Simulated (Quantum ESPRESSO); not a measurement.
Input and output of a self-consistent single point for Sr (Fm-3m, 1 atom in the cell) (Quantum ESPRESSO)

Method: PBE, PseudoDojo standard norm-conserving (PBE) pseudopotentials (plane waves; Quantum ESPRESSO 7.5).

Input as run:

```fortran
&control
   calculation = 'scf',
   prefix = 'pwscf',
   outdir = './out',
   pseudo_dir = './',
   tprnfor = .true.,
   tstress = .true.,
/
&system
   ibrav = 0,
   nat = 1,
   ntyp = 1,
   ecutwfc = 70,
   occupations = 'smearing',
   smearing = 'fermi-dirac',
   degauss = 0.0073499,
/
&electrons
   conv_thr = 1.0d-8,
   mixing_beta = 0.4,
/
ATOMIC_SPECIES
Sr    87.6200  Sr.upf
ATOMIC_POSITIONS angstrom
Sr    0.000000000    0.000000000    0.000000000
K_POINTS automatic
6 6 6  0 0 0
CELL_PARAMETERS angstrom
   0.000000000     3.030880000     3.030880000
   3.030880000     0.000000000     3.030880000
   3.030880000     3.030880000     0.000000000
```

Output (repeated stretches shortened):

```
     Message from routine setup:
     using ibrav=0 with symmetry is DISCOURAGED, use correct ibrav instead
     G-vector sticks info
     --------------------
     sticks:   dense  smooth     PW     G-vecs:    dense   smooth      PW
     Sum        1261    1261    367                29627    29627    4693

     bravais-lattice index     =            0
     lattice parameter (alat)  =       8.1000  a.u.
     unit-cell volume          =     375.7793 (a.u.)^3
     number of atoms/cell      =            1
     number of atomic types    =            1
     number of electrons       =        10.00
     number of Kohn-Sham states=            9
     kinetic-energy cutoff     =      70.0000  Ry
     charge density cutoff     =     280.0000  Ry
     scf convergence threshold =      1.0E-08
     mixing beta               =       0.4000
     number of iterations used =            8  plain     mixing
     Exchange-correlation= PBE
                           (   1   4   3   4   0   0   0)

     crystal axes: (cart. coord. in units of alat)
               a(1) = (   0.000000   0.707107   0.707107 )
               a(2) = (   0.707107   0.000000   0.707107 )
               a(3) = (   0.707107   0.707107   0.000000 )

     reciprocal axes: (cart. coord. in units 2 pi/alat)
               b(1) = ( -0.707107  0.707107  0.707107 )
               b(2) = (  0.707107 -0.707107  0.707107 )
               b(3) = (  0.707107  0.707107 -0.707107 )

     ./Sr.upf
     Pseudo is Norm-conserving + core correction, Zval = 10.0
     Using radial grid of 1834 points,  6 beta functions with:

     atomic species   valence    mass     pseudopotential
     Sr               10.00    87.62000     Sr( 1.00)

     48 Sym. Ops., with inversion, found

   Cartesian axes

     site n.     atom                  positions (alat units)
         1        Sr     tau(   1) = (   0.0000000   0.0000000   0.0000000  )

     number of k points=    16  Fermi-Dirac smearing, width (Ry)=  0.0073
                       cart. coord. in units 2pi/alat
        k(    1) = (   0.0000000   0.0000000   0.0000000), wk =   0.0092593
        k(    2) = (   0.1178511   0.1178511  -0.1178511), wk =   0.0740741
        k(    3) = (   0.2357023   0.2357023  -0.2357023), wk =   0.0740741
   [... 13 lines left out ...]

     Dense  grid:    29627 G-vectors     FFT dimensions: (  45,  45,  45)

     Initial potential from superposition of free atoms

     starting charge       9.9917, renormalised to      10.0000

     Self-consistent Calculation

     iteration #  1     ecut=    70.00 Ry     beta= 0.40
     Davidson diagonalization with overlap
     ethr =  1.00E-02,  avg # of iterations =  7.9

     Threshold (ethr) on eigenvalues was too large:
     Diagonalizing with lowered threshold

     Davidson diagonalization with overlap
     ethr =  1.65E-05,  avg # of iterations =  7.2

     total energy              =     -68.46769708 Ry
     estimated scf accuracy    <       0.00115022 Ry

     iteration #  2     ecut=    70.00 Ry     beta= 0.40
     Davidson diagonalization with overlap
     ethr =  1.15E-05,  avg # of iterations =  1.1

     total energy              =     -68.46787994 Ry
     estimated scf accuracy    <       0.00041810 Ry

     iteration #  3     ecut=    70.00 Ry     beta= 0.40
     Davidson diagonalization with overlap
     c_bands:  1 eigenvalues not converged
     ethr =  4.18E-06,  avg # of iterations =  3.2

     total energy              =     -68.46790120 Ry
     estimated scf accuracy    <       0.00000615 Ry

     iteration #  4     ecut=    70.00 Ry     beta= 0.40
     Davidson diagonalization with overlap
     ethr =  6.15E-08,  avg # of iterations =  3.2

     total energy              =     -68.46790359 Ry
     estimated scf accuracy    <       0.00000061 Ry

     iteration #  5     ecut=    70.00 Ry     beta= 0.40
     Davidson diagonalization with overlap
     ethr =  6.13E-09,  avg # of iterations =  2.5

     total energy              =     -68.46790369 Ry
     estimated scf accuracy    <       0.00000016 Ry

     iteration #  6     ecut=    70.00 Ry     beta= 0.40
     Davidson diagonalization with overlap
     ethr =  1.56E-09,  avg # of iterations =  1.2

     End of self-consistent calculation

          k = 0.0000 0.0000 0.0000 (  3719 PWs)   bands (ev):

   -31.5747 -13.4624 -13.4624 -13.4624   1.4180   7.3871   7.3871   7.3871
     8.8382

          k = 0.1179 0.1179-0.1179 (  3716 PWs)   bands (ev):

   -31.5715 -13.5103 -13.4689 -13.4689   1.8494   6.7969   7.5400   7.5400
     8.6661

   [... 14 blocks of this kind left out ...]

     the Fermi energy is     5.0324 ev

!    total energy              =     -68.46790370 Ry
     estimated scf accuracy    <          1.0E-10 Ry
     smearing contrib. (-TS)   =      -0.00420333 Ry
     internal energy E=F+TS    =     -68.46370037 Ry

     The total energy is F=E-TS. E is the sum of the following terms:
     one-electron contribution =     -25.76667554 Ry
     hartree contribution      =      13.95003257 Ry
     xc contribution           =     -16.62230346 Ry
     ewald contribution        =     -40.02475395 Ry

     convergence has been achieved in   6 iterations

     Forces acting on atoms (cartesian axes, Ry/au):

     atom    1 type  1   force =     0.00000000    0.00000000    0.00000000

     Total force =     0.000000     Total SCF correction =     0.000000

          total   stress  (Ry/bohr**3)                   (kbar)     P=       -1.13
  -0.00000767   0.00000000   0.00000000           -1.13        0.00        0.00
   0.00000000  -0.00000767   0.00000000            0.00       -1.13        0.00
   0.00000000   0.00000000  -0.00000767            0.00        0.00       -1.13

   JOB DONE.
```

The run converged in 6 iterations.

The starting cell has typed, rounded lattice constants, without a prior relaxation at this level. Its lattice was rescaled by up to half a per cent.
